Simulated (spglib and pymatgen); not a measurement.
Simulated powder pattern, Fe Kα, λ = 1.93735 Å (kinematic, ideal powder, no thermal factors, no anomalous dispersion; the 14 strongest lines at most, above 1 %, up to 2θ = 90°):

| 2θ (°) | I/Imax (%) |
|---|---|
| 18.59 | 54 |
| 22.91 | 16 |
| 29.33 | 49 |
| 39.91 | 17 |
| 44.10 | 33 |
| 44.29 | 100 |
| 44.41 | 33 |
| 44.44 | 56 |
| 49.53 | 52 |
| 55.53 | 33 |
| 61.22 | 28 |
| 63.15 | 39 |
| 73.14 | 19 |
| 75.83 | 16 |

### Question
Pick the candidate that matches the pattern.
(A) LiCa2NiN2, Pmmm (No. 47), a = 3.5273 Å, b = 3.9137 Å, c = 6.7349 Å, α = β = γ = 90.00°
(B) Li4Ca3(SiN3)2, C2/m (No. 12), a = 5.8192 Å, b = 9.7549 Å, c = 5.9988 Å, α = γ = 90.00°, β = 90.49°
(C) LiCa2CuN2, P4₂/mnm (No. 136), a = b = 5.3035 Å, c = 6.6292 Å, α = β = γ = 90.00°
(D) LiSiNO, Pca2₁ (No. 29), a = 5.1810 Å, b = 6.3407 Å, c = 4.7424 Å, α = β = γ = 90.00°

### Answer
B, Li4Ca3(SiN3)2, C2/m (No. 12), a = 5.8192 Å, b = 9.7549 Å, c = 5.9988 Å, α = γ = 90.00°, β = 90.49°

Other candidates: LiCa2NiN2, DFT-relaxed, Materials Project mp-1222441; LiSiNO, DFT-relaxed, Materials Project mp-6015; LiCa2CuN2, DFT-relaxed, Materials Project mp-1222411.

Structure: Materials Project mp-567219, relaxed with DFT. Worked out with spglib and pymatgen to 0.01 Å.
